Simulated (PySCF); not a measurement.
Gas-phase reaction: Mo2O6 + 2 H2O2 = 2 MoO2(OH)2 + 2 O

Computed with PySCF and rigid-rotor harmonic-oscillator thermochemistry at 1 bar. † marks an energy on the PBE0/def2-TZVP geometry and frequencies. MP2 freezes the core. Open shells (unrestricted): O (multiplicity 3); the rest are closed-shell singlets. Spin-orbit splitting is ignored; it lowers the true energy and changes the entropy of O. B3LYP is the form with VWN-RPA correlation. Mo: scalar-relativistic def2 core potential, no spin-orbit coupling. MP2 isn't extrapolated to the basis-set limit.

```tsv
level	ΔH°(298 K), kJ
B3LYP/def2-TZVP†	?
HF/def2-TZVP†	-331
M06-2X/def2-TZVP†	154
MP2/def2-TZVPP†	?
LDA/def2-TZVP†	407
```

Problem. Some entries are withheld; supply them.

Solution. 
- B3LYP/def2-TZVP†, ΔH°(298 K), kJ: 151
- MP2/def2-TZVPP†, ΔH°(298 K), kJ: 222
